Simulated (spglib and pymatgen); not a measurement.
Simulated powder pattern, Cu Kα, λ = 1.54184 Å (kinematic, ideal powder, no thermal factors, no anomalous dispersion; the 14 strongest lines at most, above 1 %, up to 2θ = 90°):

```tsv
2θ (°)	I/Imax (%)
25.00	47
26.33	100
26.92	51
27.34	31
28.06	29
30.42	82
33.32	31
37.38	22
38.62	33
42.11	27
45.89	34
45.96	21
47.35	23
53.68	29
```

Problem. To which candidate does the pattern belong?
A. CsYbS2, P6₃/mmc (No. 194), a = b = 4.2465 Å, c = 15.7190 Å, α = β = 90.00°, γ = 120.00°
B. Yb(CdSb)2, P-3m1 (No. 164), a = b = 4.7177 Å, c = 7.6041 Å, α = β = 90.00°, γ = 120.00°
C. Yb(SbS2)2, Pnma (No. 62), a = 11.5433 Å, b = 3.9546 Å, c = 14.2456 Å, α = β = γ = 90.00°
D. Yb2CdSb2, Cmc2₁ (No. 36), a = 4.6582 Å, b = 17.5208 Å, c = 7.2606 Å, α = β = γ = 90.00°

Solution. C, Yb(SbS2)2, Pnma (No. 62), a = 11.5433 Å, b = 3.9546 Å, c = 14.2456 Å, α = β = γ = 90.00°

Other candidates: Yb2CdSb2, DFT-relaxed, Materials Project mp-569106; Yb(CdSb)2, DFT-relaxed, Materials Project mp-9257; CsYbS2, DFT-relaxed, Materials Project mp-1080087.

Structure: Materials Project mp-1194386, relaxed with DFT. Analysis: spglib and pymatgen, 0.01 Å.
